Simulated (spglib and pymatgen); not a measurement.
Simulated powder pattern, Cu Kα, λ = 1.54184 Å (kinematic, ideal powder, no thermal factors, no anomalous dispersion; the 14 strongest lines at most, above 1 %, up to 2θ = 90°):

```tsv
2θ (°)	I/Imax (%)
14.47	10
20.53	18
29.17	100
29.19	50
41.69	15
41.75	15
41.75	15
51.70	21
51.74	42
60.47	18
68.48	9.4
68.58	9.2
83.52	11
83.60	11
```

Task: To which candidate does the pattern belong?
A) KBaLaWO6, Pnnn, origin choice 1 (No. 48), a = 8.6535 Å, b = 8.6548 Å, c = 8.6668 Å, α = β = γ = 90.00°
B) Ba2La2Mn(WO6)2, R-3m, hexagonal axes (No. 166), a = b = 5.7998 Å, c = 27.7546 Å, α = β = 90.00°, γ = 120.00°
C) KBaLaWO6, F-43m (No. 216), a = b = c = 8.6891 Å, α = β = γ = 90.00°
D) KBaBiWO6, F-43m (No. 216), a = b = c = 8.5988 Å, α = β = γ = 90.00°

Result: A, KBaLaWO6, Pnnn, origin choice 1 (No. 48), a = 8.6535 Å, b = 8.6548 Å, c = 8.6668 Å, α = β = γ = 90.00°

Other candidates: Ba2La2Mn(WO6)2, DFT-relaxed, Materials Project mp-560825; KBaLaWO6, DFT-relaxed, Materials Project mp-1519457; KBaBiWO6, DFT-relaxed, Materials Project mp-1520614.

The structure is the DFT-relaxed one (GGA, GGA+U or r2SCAN) of Materials Project entry mp-1519429. Analysis: spglib and pymatgen, 0.01 Å.
